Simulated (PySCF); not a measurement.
C₂HF₄, charge +1, multiplicity 1. Atoms are numbered in the order given.

```xyz
7

F      1.3662    -0.0475     1.0574
C      0.7269     0.0488     0.0000
F      1.3662    -0.0475    -1.0574
C     -0.7899     0.3563     0.0000
F     -1.2960    -0.1692     1.1025
F     -1.2960    -0.1692    -1.1025
H     -0.8855     1.4698     0.0000
```
Charge +1, spin multiplicity 1.

Coordinates come from a r2SCAN-D4/def2-SVP optimisation. The multiplicity is an assumed one; other spin states were not compared. The isomer is the one that the SMILES or the coordinates give; other isomers of the formula were not compared. Other conformers were not sampled.

Method: ωB97X/def2-TZVP in PySCF.

Symmetry labels are those of the subgroup Cs that the program uses (full group Cs).

Computed valence orbital energies around the gap with their symmetry:
```tsv
orbital	symmetry	energy (eV)
HOMO−7	A"	-25.11
HOMO−6	A"	-24.64
HOMO−5	A'	-24.34
HOMO−4	A"	-24.17
HOMO−3	A"	-21.53
HOMO−2	A'	-21.36
HOMO−1	A"	-20.92
HOMO	A'	-19.59
LUMO	A'	-8.24
LUMO+1	A'	-2.65
LUMO+2	A"	-1.94
LUMO+3	A'	-0.75
```
